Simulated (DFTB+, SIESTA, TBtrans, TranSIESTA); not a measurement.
# 1,4-butanediamine between two Au chains (relaxed at zero bias, lead layers held): electron transport, part 2 of 4

Aim: how much does the transmission of 1,4-butanediamine between two Au chains (relaxed at zero bias, lead layers held) hang on the level of theory, and what does each level cost? The current runs along the third cell vector; the first and last atoms are layers of the leads.

SIESTA 5.4.2, TranSIESTA 5.4.2, TBtrans 5.4.2, DFTB+ 25.1 and DFTB+ 25.1, with a numpy script; PBE, numerical atomic orbitals (DZP), PseudoDojo norm-conserving files converted to PSML; other levels are named step by step (the session's first sound run).

So far. Step 2 (Relaxation with the leads held): The path lists 19 of the run's 20 geometries; the energy of the last one is missing from the table. From the first geometry to the last the energy changes by -0.492 eV. Step 3 (Bulk run of the lead): SIESTA lists orbital radii in bohr. The longest on the lead's atoms, 6.13 bohr, is 3.24 Å, so two such orbitals overlap up to 6.49 Å; the nearest atoms of layers two apart are 10.40 Å apart.

### 4. Self-consistent junction, 0 V, case PBE, DZP

This step: PBE, numerical atomic orbitals (DZP), PseudoDojo norm-conserving files converted to PSML; open system by non-equilibrium Green functions (TranSIESTA 5.4.2).

System of this step: 1,4-butanediamine between two Au chains as built, then relaxed. The cell holds 28 atoms: 10 Au, 2 N, 12 H and 4 C. Cell: a = 9.000 Å, b = 9.000 Å, c = 33.385 Å, α = 90.0°, β = 90.0°, γ = 90.0°. Regions: left electrode layer, 3 atoms (3 Au); scattering region, 22 atoms (4 Au, 2 N, 12 H and 4 C); right electrode layer, 3 atoms (3 Au). Vacuum lies along a and b. The structure's axis is c.

The scattering region is made self-consistent with the leads attached; the density comes from a contour in the complex plane, and the charge is free to flow in or out.

Input file DEV.fdf:

```
SystemLabel DEV
NumberOfAtoms 28
NumberOfSpecies 4
%block ChemicalSpeciesLabel
  1 79 Au
  2 7 N
  3 1 H
  4 6 C
%endblock ChemicalSpeciesLabel
LatticeConstant 1.0 Ang
%block LatticeVectors
  9.000000 0.000000 0.000000
  0.000000 9.000000 0.000000
  0.000000 0.000000 33.385477
%endblock LatticeVectors
AtomicCoordinatesFormat Ang
%block AtomicCoordinatesAndAtomicSpecies
  4.500000 4.500000 1.300000 1
  4.500000 4.500000 3.900000 1
  4.500000 4.500000 6.500000 1
  4.541462 4.499993 9.059477 1
  4.556291 4.500024 11.558244 1
  3.868700 4.500063 13.603914 2
  3.251437 5.331329 13.645534 3
  3.251459 3.668665 13.645533 3
  5.466231 5.393695 14.652809 3
  5.466215 3.606348 14.652750 3
  4.802488 4.500008 14.749705 4
  4.041160 4.500013 16.080819 4
  3.367651 5.395290 16.111452 3
  3.367635 3.604746 16.111455 3
  5.632349 3.604750 17.273967 3
  5.632341 5.395282 17.273966 3
  4.958809 4.500012 17.304490 4
  4.197560 4.500014 18.635627 4
  3.533781 3.606370 18.732671 3
  3.533771 5.393687 18.732610 3
  5.748629 3.668626 19.739768 3
  5.748658 5.331372 19.739762 3
  5.131350 4.500069 19.781323 2
  4.443539 4.500037 21.826900 1
  4.457959 4.499997 24.325741 1
  4.500000 4.500000 26.885477 1
  4.500000 4.500000 29.485477 1
  4.500000 4.500000 32.085477 1
%endblock AtomicCoordinatesAndAtomicSpecies
XC.Functional GGA
XC.Authors PBE
PAO.BasisSize DZP
PAO.EnergyShift 0.01 Ry
PAO.SplitNorm 0.15
Mesh.Cutoff 300 Ry
ElectronicTemperature 300 K
Spin non-polarized
MaxSCFIterations 200
SCF.MustConverge true
SCF.DM.Tolerance 0.002
SCF.H.Tolerance 0.03 eV
TS.SCF.DM.Tolerance 0.0001
TS.SCF.H.Tolerance 2.205e-04 Ry
SCF.Mixer.Method Pulay
SCF.Mixer.Weight 0.1
SCF.Mixer.History 10
WriteMullikenPop 1
%block kgrid.MonkhorstPack
  1 0 0 0.0
  0 1 0 0.0
  0 0 5 0.0
%endblock kgrid.MonkhorstPack
%block TS.Elecs
  Left
  Right
%endblock TS.Elecs
%block TS.Elec.Left
  HS ELEC.TSHS
  DM-init bulk
  chemical-potential Left
  semi-inf-direction -A3
  electrode-position 1
  bulk true
  Eta 0.0001 eV
  Out-of-core true
  tbt.Out-of-core false
%endblock TS.Elec.Left
%block TS.Elec.Right
  HS ELEC.TSHS
  DM-init bulk
  chemical-potential Right
  semi-inf-direction +A3
  electrode-position end -1
  bulk true
  Eta 0.0001 eV
  Out-of-core true
  tbt.Out-of-core false
%endblock TS.Elec.Right
%block TS.ChemPots
  Left
  Right
%endblock TS.ChemPots
%block TS.ChemPot.Left
  mu V/2
  contour.eq
    begin
      C-Left
      T-Left
    end
%endblock TS.ChemPot.Left
%block TS.Contour.C-Left
  part circle
  from -130.0 eV + V/2 to -10 kT + V/2
  points 40
  method g-legendre
%endblock TS.Contour.C-Left
%block TS.Contour.T-Left
  part tail
  from prev to inf
  points 10
  method g-fermi
%endblock TS.Contour.T-Left
%block TS.ChemPot.Right
  mu -V/2
  contour.eq
    begin
      C-Right
      T-Right
    end
%endblock TS.ChemPot.Right
%block TS.Contour.C-Right
  part circle
  from -130.0 eV - V/2 to -10 kT - V/2
  points 40
  method g-legendre
%endblock TS.Contour.C-Right
%block TS.Contour.T-Right
  part tail
  from prev to inf
  points 10
  method g-fermi
%endblock TS.Contour.T-Right
TS.Elecs.Neglect.Principal true
TS.Contours.Eq.Pole 2.5 eV
%block TS.Contours.nEq
  neq
%endblock TS.Contours.nEq
%block TS.Contour.nEq.neq
  part line
  from -|V|/2 - 5 kT to |V|/2 + 5 kT
  delta 0.02 eV
  method mid-rule
%endblock TS.Contour.nEq.neq
SaveElectrostaticPotential true
DM.UseSaveDM true
SolutionMethod transiesta
TS.Voltage 0 eV
TS.SCF.dQ.Converge false
TS.Contours.nEq.Eta 0.005 eV
```

Launch:

```
$ OMP_NUM_THREADS=1 mpirun -n 2 siesta DEV.fdf > dzp.scf0.out
```

What it wrote:

```text
[set-up: chosen lines alone; mixer, timer, moment and ruler lines and repeats of a warning are left out throughout]
                           *  WELCOME TO SIESTA  *
reinit: Reading from file DEV.fdf
reinit: System Label: DEV
Semicore shell(s) with  8 electrons included in the valence for Au
# WARNING: This information might be incomplete!
siesta: System type = chain
initatomlists: Number of atoms, orbitals, and projectors:     28   328   358
redata: Spin configuration                          = none
redata: Mesh Cutoff                                 =   300.0000 Ry
redata: Max. number of SCF Iter                     =      200
Total number of electrons:   228.000000
siesta: k-grid: Number of k-points = 3
ts: Voltage                                         =    0.0000 Volts
ts: Electronic temperature                          =  300.000000 K
ts: Solution method                                 =    BTD
ts:           >> Electrodes <<
ts: >> Left
ts:   Semi-infinite direction for electrode         = negative wrt. E3
ts:   Chemical shift                                =    0.000000 eV
ts:   Electronic temperature                        =  300.000000 K
ts:   Bulk H, S in electrode region                 =    T
ts: >> Right
ts:   Semi-infinite direction for electrode         = positive wrt. E3
ts:   Chemical shift                                =    0.000000 eV
ts:   Electronic temperature                        =  300.000000 K
ts:   Bulk H, S in electrode region                 =    T
ts:            >> Residual contour <<
ts:    Number of poles                              =   16
ts:          >> Equilibrium contour <<
 Left principal cell is perfect!
 Right principal cell is perfect!
Attempting to read DM, EDM from TSDE file... Failed...
Attempting to read DM from file... Failed...
transiesta: Initialization run using siesta
InitMesh: MESH = 96 x 96 x 360 = 3317760
InitMesh: Mesh cutoff (required, used) =   300.000   314.456 Ry
[...]
iscf     Eharris(eV)        E_KS(eV)     FreeEng(eV)     dDmax    Ef(eV) dHmax(eV)
   scf:    1   -41541.859145   -41642.108703   -41642.112207  2.905270 -1.176888 20.128004
   scf:    2   -41692.501903   -41670.993767   -41671.037040  0.539492 -2.310939 20.372542
   scf:    3   -41689.753541   -41681.714770   -41681.783629  0.340720 -2.793367 11.782256
   scf:    4   -41704.188588   -41698.550376   -41698.584663  1.461611 -4.644111  8.535682
   scf:    5   -41699.536100   -41699.580205   -41699.595748  0.298098 -4.786438  6.222890
   scf:    6   -41700.942348   -41700.400472   -41700.406376  0.177343 -5.016853  2.731779
   scf:    7   -41700.793096   -41700.669641   -41700.679365  0.092143 -5.139209  0.768159
   scf:    8   -41700.695180   -41700.691398   -41700.714305  0.041579 -5.100735  0.479163
   scf:    9   -41700.723133   -41700.710981   -41700.731129  0.028756 -5.141873  0.110582
   scf:   10   -41700.715611   -41700.713702   -41700.732097  0.013069 -5.153043  0.038737
   scf:   11   -41700.711878   -41700.712930   -41700.732946  0.005402 -5.150730  0.045994
   scf:   12   -41700.713897   -41700.713485   -41700.733048  0.004354 -5.152879  0.030335
   scf:   13   -41700.712596   -41700.713067   -41700.733133  0.002500 -5.155347  0.016400
   scf:   14   -41700.712642   -41700.712859   -41700.733161  0.001350 -5.155730  0.010201
SCF Convergence by DM+H criterion
max |DM_out - DM_in|         :     0.0013504638
max |H_out - H_in|      (eV) :     0.0102012783
SCF cycle converged after 14 iterations
[...]
*  WELCOME TO TRANSIESTA  *
[...]
transiesta: Initializing bulk DM in electrodes.
[...]
transiesta: Charge distribution, target =    228.00000
Total charge                  [Q]  :    227.88804
Device                        [D]  :    113.54057
Left                          [E1] :    56.55667
Left                 / device [C1] :     0.39548
Right                         [E2] :    56.55667
Right                / device [C2] :     0.39532
Other                         [O]  :      0.44333
Excess charge                [dQ]  : -1.11963E-01
ts-q:         D        E1        C1        E2        C2         dQ
ts-q:   113.754    56.557     0.419    56.557     0.419  0.148E+00
[...]
iscf     Eharris(eV)        E_KS(eV)     FreeEng(eV)     dDmax    Ef(eV) dHmax(eV)
ts-scf:    1   -49099.659835   -49096.177085   -49096.177085  0.103781 -5.155730  1.213515
ts-q:   113.590    56.557     0.415    56.557     0.415 -0.230E-01
ts-scf:    2   -49093.725882   -49095.047427   -49095.047427  0.041293 -5.155730  0.334665
ts-q:   113.547    56.557     0.410    56.557     0.410 -0.772E-01
ts-scf:    3   -49093.904251   -49094.503013   -49094.503013  0.020990 -5.155730  0.237956
ts-q:   113.545    56.557     0.402    56.557     0.402 -0.945E-01
ts-scf:    4   -49093.687862   -49094.104841   -49094.104841  0.013025 -5.155730  0.197457
ts-q:   113.497    56.557     0.401    56.557     0.401 -0.144E+00
ts-scf:    5   -49093.359529   -49093.758546   -49093.758546  0.014890 -5.155730  0.242402
ts-q:   113.566    56.557     0.399    56.557     0.399 -0.784E-01
ts-scf:    6   -49094.540621   -49094.123753   -49094.123753  0.021408 -5.155730  0.291821
ts-q:   113.512    56.557     0.402    56.557     0.402 -0.128E+00
ts-scf:    7   -49093.643207   -49093.910612   -49093.910612  0.017382 -5.155730  0.175741
ts-q:   113.494    56.557     0.402    56.557     0.402 -0.145E+00
ts-scf:    8   -49093.713851   -49093.821062   -49093.821062  0.005794 -5.155730  0.332344
ts-q:   113.525    56.557     0.401    56.557     0.401 -0.116E+00
ts-scf:    9   -49094.158189   -49093.976477   -49093.976477  0.009954 -5.155730  0.055361
ts-q:   113.528    56.557     0.401    56.557     0.401 -0.114E+00
ts-scf:   10   -49093.968002   -49093.971392   -49093.971392  0.001174 -5.155730  0.037254
ts-q:   113.532    56.557     0.401    56.557     0.401 -0.110E+00
ts-scf:   11   -49094.023585   -49093.995450   -49093.995450  0.001402 -5.155730  0.005354
ts-q:   113.530    56.557     0.401    56.557     0.401 -0.111E+00
ts-scf:   12   -49093.978012   -49093.987509   -49093.987509  0.000563 -5.155730  0.009362
ts-q:   113.531    56.557     0.401    56.557     0.401 -0.110E+00
ts-scf:   13   -49093.999715   -49093.993214   -49093.993214  0.000287 -5.155730  0.001868
ts-q:   113.531    56.557     0.401    56.557     0.401 -0.110E+00
ts-scf:   14   -49093.995185   -49093.994104   -49093.994104  0.000072 -5.155730  0.000200
SCF Convergence by DM+H criterion
max |DM_out - DM_in|         :     0.0000716320
max |H_out - H_in|      (eV) :     0.0002003033
     Q(TS) - Q(dev)          :    -0.1100898153
SCF cycle converged after 14 iterations
[...]
siesta: E_KS(eV) =           -41701.4739
[...]
Max    1.479550    constrained
[...]
Max    1.479550    constrained
[...]
transiesta: Charge distribution, target =    228.00000
Total charge                  [Q]  :    227.88991
Device                        [D]  :    113.53135
Left                          [E1] :    56.55667
Left                 / device [C1] :     0.40093
Right                         [E2] :    56.55667
Right                / device [C2] :     0.40096
Other                         [O]  :      0.44333
Excess charge                [dQ]  : -1.10090E-01
[...]
siesta: Final energy (eV):
siesta:  Band Struct. =   -7082.224667
siesta:       Kinetic =   12655.982045
siesta:       Hartree =   31343.185565
siesta:         Edftu =       0.000000
siesta:       Eso     =       0.000000
siesta:    Ext. field =       0.000000
siesta:         Exch. =   -7158.412144
siesta:         Corr. =    -443.003831
siesta:     Bulk bias =       0.000000
siesta:   Exch.-corr. =   -7601.415975
siesta:  Ion-electron =  -76753.393721
siesta:       Ion-ion =   -1345.831798
siesta:       Ekinion =       0.000000
siesta: D3 dispersion =       0.000000
siesta:         Total =  -41701.473884
ts:         E-dN  =       0.000000
ts:     Band Stru =   -3203.735849
ts:       Kinetic =    5668.189138
ts:      Ion-elec =  -77158.121034
ts:         Total =  -49093.994104
siesta:         Fermi =      -5.155730
siesta: Atomic forces (eV/Ang):
siesta:      1   -0.000010    0.000000    0.004243
siesta:      2   -0.000228   -0.000001    0.165568
siesta:      3    0.056068    0.000017    0.738201
siesta:      4    0.009607   -0.000026   -1.479550
siesta:      5   -0.033879    0.000029    0.029949
siesta:      6   -0.016088   -0.003449   -0.083313
siesta:      7   -0.038159   -0.000008   -0.022185
siesta:      8   -0.036210    0.003084   -0.022624
siesta:      9   -0.034296    0.010665   -0.015313
siesta:     10   -0.033983   -0.011325   -0.015327
siesta:     11    0.009222    0.001150   -0.004719
siesta:     12   -0.041837   -0.000160   -0.002395
siesta:     13   -0.008262    0.002092    0.017328
siesta:     14   -0.008245   -0.002069    0.017349
siesta:     15    0.008185   -0.002090   -0.017919
siesta:     16    0.008149    0.002033   -0.017899
siesta:     17    0.042545   -0.000063    0.003004
siesta:     18   -0.011863    0.001091    0.004261
siesta:     19    0.034561   -0.010943    0.015003
siesta:     20    0.034842    0.010337    0.014978
siesta:     21    0.034826    0.004876    0.022507
siesta:     22    0.036819   -0.001732    0.022059
siesta:     23    0.019590   -0.003520    0.084970
siesta:     24    0.034402    0.000013   -0.029471
siesta:     25   -0.010915   -0.000037    1.475045
siesta:     26   -0.055168    0.000018   -0.735242
siesta:     27    0.000191   -0.000000   -0.164835
siesta:     28    0.000011   -0.000000   -0.004281
siesta: ----------------------------------------
siesta:    Tot   -0.000127   -0.000019   -0.000609
[...]
WARNING: BASIS_ENTHALPY and BASIS_HARRIS_ENTHALPY files are deprecated. They will be removed in future releases.
[...]
Mulliken Atomic Populations:
Atom #   charge [q] valence [e]  Species
     1    -0.000000   19.000000  Au
     2    -0.000271   19.000271  Au
     3     0.021472   18.978528  Au
     4    -0.170964   19.170964  Au
     5    -0.021096   19.021096  Au
     6     0.326416    4.673584  N
     7    -0.085175    1.085175  H
     8    -0.085148    1.085148  H
     9    -0.157585    1.157585  H
    10    -0.157586    1.157586  H
    11     0.359637    3.640363  C
    12     0.384585    3.615415  C
    13    -0.179623    1.179623  H
    14    -0.179626    1.179626  H
    15    -0.179627    1.179627  H
    16    -0.179624    1.179624  H
    17     0.384589    3.615411  C
    18     0.359596    3.640404  C
    19    -0.157584    1.157584  H
    20    -0.157583    1.157583  H
    21    -0.085131    1.085131  H
    22    -0.085159    1.085159  H
    23     0.326412    4.673588  N
    24    -0.021100   19.021100  Au
    25    -0.170921   19.170921  Au
    26     0.021455   18.978545  Au
    27    -0.000269   19.000269  Au
    28     0.000000   19.000000  Au
--------------------
 Total     0.110090
[...]
dhscf: Vacuum level (max, mean) =    0.105472   -0.728367 eV
[...]
Job completed
Job completed
```

The job ended after 2.3 min (2 MPI ranks of Intel Xeon at 2.50GHz (Skylake/Cascade Lake), shared host; peak memory 0.9 GiB).

This step gave:

- orbitals: 328
- excess charge of the open region: -0.11 e

The open region is not held to a fixed charge; it ends 0.11 electron under neutrality, which is much: levels can be shifted.

[end of part 2 of 4]

[Logs are printed without paths, hosts, clocks, repeated set-up lines and the standing remarks that a program may print on its own settings, such as how far it seeks lower states.]

[Hosts, paths, dates, database ids (printed as entryN), source tags and the programs' standing remarks are cut or masked in the printed files.]

[The hand estimate by Mott's formula is printed only where it lies within 25 % of the full integral.]
